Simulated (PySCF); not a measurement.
Gas-phase reaction: 3 SiCl₂ + 3 SiH₂Cl₂ + 2 SiH₃ ⇌ 4 H₃SiSiCl₃

Method: PySCF energies (xtb for GFN2) plus ideal-gas RRHO corrections (1 bar). † marks an energy on the PBE0/def2-TZVP geometry and frequencies; other levels use their own. CCSD(T) freezes the core. Open shells (unrestricted): SiH₃ (multiplicity 2); the rest are closed-shell singlets. GFN2 has no spin-polarisation term. B3LYP is the form with VWN-RPA correlation. H₃SiSiCl₃: computed as isolated molecules; such fragments, hydroxides, amides, oligomers or adducts are transient or little studied in the gas. CCSD(T) isn't extrapolated to the basis-set limit. The harmonic model lacks anharmonicity and excited electronic states, which grow with temperature; levels with a mode under 35 cm⁻¹ are left out. Internal rotation in H₃SiSiCl₃ is treated as a harmonic vibration of one conformer, which makes the entropy rough.

ΔH° and ΔS° at 298 K: B3LYP/def2-TZVP† -639 kJ, -634 J/K; BLYP/def2-TZVP† -577 kJ, -634 J/K; CCSD(T)/def2-SVP† -693 kJ, -634 J/K; GFN2-xTB -520 kJ, -578 J/K; HF/def2-TZVP† -590 kJ, -634 J/K.

### Question
With the heat capacities included, give log10 K (1 bar) at 600, 800, 1200, 1400, 2000 K from B3LYP/def2-TZVP†, BLYP/def2-TZVP†, CCSD(T)/def2-SVP†, GFN2-xTB, HF/def2-TZVP†.

### Answer
```tsv
T (K)	B3LYP/def2-TZVP†	BLYP/def2-TZVP†	CCSD(T)/def2-SVP†	GFN2-xTB	HF/def2-TZVP†
600	23.0	17.7	27.8	15.6	18.8
800	9.6	5.6	13.2	4.8	6.5
1200	-3.4	-6.1	-1.0	-5.7	-5.5
1400	-7.0	-9.3	-4.9	-8.5	-8.8
2000	-13.1	-14.7	-11.7	-13.4	-14.4
```
